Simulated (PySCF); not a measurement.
Gas-phase reaction: BHCl2 = BH + Cl2

Computed with PySCF and rigid-rotor harmonic-oscillator thermochemistry at 1 bar. † marks an energy on the PBE0/def2-TZVP geometry and frequencies; other levels use their own. MP2 and CCSD(T) freeze the core. 6-31G* has spherical d functions here. All species are closed-shell singlets. B3LYP is the form with VWN-RPA correlation. MP2 isn't extrapolated to the basis-set limit; its ΔH°(298 K) is 777.1 kJ in def2-SVP and 737.2 kJ in def2-TZVPP. CCSD(T) isn't extrapolated to the basis-set limit; its ΔH°(298 K) is 726.9 kJ in def2-SVP and 689.8 kJ in def2-TZVPP. The harmonic model lacks anharmonicity and excited electronic states, which grow with temperature; levels with a mode under 35 cm⁻¹ are left out.

ΔH° and ΔS° at 298 K: B3LYP/6-31G* 726 kJ, 127 J/K; BLYP/def2-TZVP† 680 kJ, 127 J/K; CCSD(T)/def2-TZVPP† 690 kJ, 127 J/K; HF/def2-TZVP† 672 kJ, 127 J/K; M06-2X/def2-TZVP† 708 kJ, 127 J/K; MP2/def2-TZVPP† 737 kJ, 127 J/K.

With the heat capacities included, give log10 K (1 bar) at 500, 1200, 1400, 1600, 1800 K from B3LYP/6-31G*, BLYP/def2-TZVP†, CCSD(T)/def2-TZVPP†, HF/def2-TZVP†, M06-2X/def2-TZVP†, MP2/def2-TZVPP†.


| T (K) | B3LYP/6-31G* | BLYP/def2-TZVP† | CCSD(T)/def2-TZVPP† | HF/def2-TZVP† | M06-2X/def2-TZVP† | MP2/def2-TZVPP† |
|---|---|---|---|---|---|---|
| 500 | -69.2 | -64.4 | -65.4 | -63.5 | -67.3 | -70.3 |
| 1200 | -24.8 | -22.8 | -23.3 | -22.5 | -24.1 | -25.3 |
| 1400 | -20.3 | -18.6 | -19.0 | -18.3 | -19.7 | -20.7 |
| 1600 | -16.9 | -15.4 | -15.8 | -15.2 | -16.4 | -17.3 |
| 1800 | -14.3 | -13.0 | -13.3 | -12.7 | -13.8 | -14.6 |
